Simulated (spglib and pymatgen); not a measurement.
An unreduced description of a crystal follows.

```yaml
crystal:
  lattice:
    - [-0.07247, -4.74985, 9.92436]
    - [-1.91615, 16.55927, -7.54426]
    - [-3.57724, -1.86758, -0.91995]
  atoms:
    - { symbol: Pr, position: [0.34956, 0.29799, 0.78684] }
    - { symbol: Pr, position: [0.76236, 0.65939, 0.64824] }
    - { symbol: S, position: [0.53136, 0.05069, 0.03954] }
    - { symbol: S, position: [0.03586, 0.86289, 0.35174] }
    - { symbol: S, position: [0.07606, 0.09449, 0.08334] }
    - { symbol: S, position: [0.00216, 0.37449, 0.86334] }
    - { symbol: S, position: [0.61676, 0.73789, 0.72674] }
    - { symbol: S, position: [0.04856, 0.75029, 0.23914] }
    - { symbol: S, position: [0.65226, 0.44659, 0.43544] }
    - { symbol: S, position: [0.49516, 0.21949, 0.70834] }
    - { symbol: S, position: [0.06336, 0.20709, 0.19594] }
    - { symbol: S, position: [0.58056, 0.90669, 0.39554] }
    - { symbol: S, position: [0.10976, 0.58289, 0.57174] }
    - { symbol: S, position: [0.45966, 0.51079, 0.99964] }
    - { symbol: Tb, position: [0.25636, 0.51019, 0.49904] }
    - { symbol: Tb, position: [0.85556, 0.44719, 0.93604] }
    - { symbol: Yb, position: [0.31876, 0.06579, 0.05464] }
    - { symbol: Yb, position: [0.35366, 0.82959, 0.81844] }
    - { symbol: Yb, position: [0.75826, 0.12779, 0.61664] }
    - { symbol: Yb, position: [0.79316, 0.89159, 0.38044] }
```

Task: Determine the space group and list the independent atoms.

Result: Monoclinic, point group 2/m, Pearson symbol mP20; the primitive cell holds 20 atoms. Sites, in one of the equivalent choices of origin:

Space group P2₁/m (No. 11); a = 11.003 Å, b = 4.139 Å, c = 11.487 Å, α = γ = 90.00°, β = 104.82°

| atom | site | symmetry | x | y | z |
|---|---|---|---|---|---|
| Tb | 2e | m | 0.1689 | 0.7500 | 0.0315 |
| Yb | 2e | m | 0.0532 | 0.2500 | 0.6491 |
| Yb | 2e | m | 0.3243 | 0.2500 | 0.4129 |
| Pr | 2e | m | 0.5257 | 0.7500 | 0.1807 |
| S | 2e | m | 0.3716 | 0.2500 | 0.0321 |
| S | 2e | m | 0.0504 | 0.2500 | 0.8958 |
| S | 2e | m | 0.3016 | 0.7500 | 0.2592 |
| S | 2e | m | 0.7210 | 0.2500 | 0.2716 |
| S | 2e | m | 0.5957 | 0.2500 | 0.3842 |
| S | 2e | m | 0.0966 | 0.2500 | 0.4280 |

Structure: Materials Project mp-13292, relaxed with DFT. By spglib and pymatgen, symprec 0.01 Å.
